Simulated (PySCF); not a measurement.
Input file for PySCF: R-MP2/6-31G* on C3H8 (SMILES CCC) with ghost functions, monomers drawn apart or pushed together.

```python
from pyscf import gto, scf, dft, mp
from pyscf.data.elements import chemcore

mol = gto.M(
    atom='''
    C     0.61996001   -0.84258256    4.29237869
    C     0.13061665   -0.28403815    2.95892737
    C    -0.71445129    0.97639257    3.11901778
    H     1.22226916   -1.74244180    4.15394739
    H     1.23233290   -0.10936618    4.82322075
    H    -0.22083646   -1.10012271    4.94124856
    H    -0.45267056   -1.04828272    2.43669950
    H     0.99146867   -0.06700543    2.31949343
    H    -1.06205069    1.35175896    2.15500934
    H    -1.59470268    0.78106557    3.73640670
    H    -0.14306243    1.77268177    3.60247735
    ghost-As   -0.33782335   -0.14148633   -0.37311706
    ghost-H    0.04429564    0.01413480   -1.84203338
    ghost-H    0.72880487   -1.20703605   -0.14915932
    ghost-H    0.60853676    0.97518613    0.05119282
    ''',
    basis='6-31g*',
    cart=True,
    charge=0, spin=0, verbose=3, max_memory=1800)
mf = scf.RHF(mol)
mf.conv_tol = 1e-8
mf.max_cycle = 100
mf.kernel()
if not mf.converged:
    mf = mf.newton().run(mf.mo_coeff, mf.mo_occ)
pt = mp.MP2(mf, frozen=chemcore(mol)).run()
```

Program output:

```
converged SCF energy = -118.263610105504
E(RMP2) = -118.661066850619  E_corr = -0.397456745115621
E(SCS-RMP2) = -118.663256397478  E_corr = -0.399646291973901
```

The run converged.

Cost: around 4 core-seconds (rough).
